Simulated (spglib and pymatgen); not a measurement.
```
Nd4CdPt
1.0
    0.00000     7.06602     7.06602
    7.06602     0.00000     7.06602
    7.06602     7.06602     0.00000
Nd Cd Pt
16 4 4
Cartesian
  4.95186   2.11415   4.95186
  4.95186   4.95186   2.11415
  2.11415   2.11415   2.11415
  2.11415   4.95186   4.95186
  9.77852   7.06602   7.06602
  7.06602   7.06602   4.35351
  4.35351   7.06602   7.06602
  7.06602   7.06602   9.77852
  7.06602   9.77852   7.06602
  7.06602   4.35351   7.06602
  7.96481  10.59902  10.59902
 10.59902  10.59902  13.23323
 13.23323  10.59902  10.59902
 10.59902  10.59902   7.96481
 10.59902   7.96481  10.59902
 10.59902  13.23323  10.59902
  8.19644  13.00161   8.19644
  8.19644   8.19644  13.00161
 13.00161  13.00161  13.00161
 13.00161   8.19644   8.19644
  9.08718   5.04485   9.08718
  9.08718   9.08718   5.04485
  5.04485   5.04485   5.04485
  5.04485   9.08718   9.08718
```

Task: What is the symmetry of this crystal? Give space group, standard cell and sites.

Result: Cubic, point group -43m, Pearson symbol cF96; the primitive cell holds 24 atoms. Sites, in one of the equivalent choices of origin:

Space group F-43m (No. 216); a = b = c = 14.1320 Å, α = β = γ = 90.00°

```json
[
 {"atom": "Nd", "site": "16e", "symmetry": ".3m", "x": "0.8504", "y": "0.8504", "z": "0.8504"},
 {"atom": "Nd", "site": "24f", "symmetry": "2.mm", "x": "0.0000", "y": "0.0000", "z": "0.3081"},
 {"atom": "Nd", "site": "24g", "symmetry": "2.mm", "x": "0.0636", "y": "0.2500", "z": "0.2500"},
 {"atom": "Cd", "site": "16e", "symmetry": ".3m", "x": "0.0800", "y": "0.0800", "z": "0.0800"},
 {"atom": "Pt", "site": "16e", "symmetry": ".3m", "x": "0.6430", "y": "0.6430", "z": "0.6430"}
]
```

Coordinates from mp-1209989 of the Materials Project (computed, not measured). By spglib and pymatgen, symprec 0.01 Å.
